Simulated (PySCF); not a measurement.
Gas-phase reaction: Ge(CH3)4 → GeH4 + C4H8 (trans-2-butene)

Energies from PySCF, thermal terms from the rigid-rotor harmonic-oscillator model, ideal gas at 1 bar. † marks an energy on the PBE0/def2-TZVP geometry and frequencies. MP2 and CCSD(T) freeze the core. All species are closed-shell singlets. B3LYP is the form with VWN-RPA correlation. Ge: all electrons, no relativistic terms. MP2 isn't extrapolated to the basis-set limit. CCSD(T) isn't extrapolated to the basis-set limit.

```json
[
 {"level": "B3LYP/def2-TZVP†", "ΔH°(298 K), kJ": "151"},
 {"level": "BLYP/def2-TZVP†", "ΔH°(298 K), kJ": "137"},
 {"level": "CCSD(T)/def2-SVP†", "ΔH°(298 K), kJ": "___"},
 {"level": "M06-2X/def2-TZVP†", "ΔH°(298 K), kJ": "___"},
 {"level": "MP2/def2-SVP†", "ΔH°(298 K), kJ": "164"},
 {"level": "PBE/def2-TZVP†", "ΔH°(298 K), kJ": "167"},
 {"level": "PBE0/def2-SVP†", "ΔH°(298 K), kJ": "___"},
 {"level": "ωB97X-V/def2-TZVP†", "ΔH°(298 K), kJ": "___"}
]
```

Complete the blanks.


- CCSD(T)/def2-SVP†, ΔH°(298 K), kJ: 141
- M06-2X/def2-TZVP†, ΔH°(298 K), kJ: 201
- PBE0/def2-SVP†, ΔH°(298 K), kJ: 166
- ωB97X-V/def2-TZVP†, ΔH°(298 K), kJ: 186
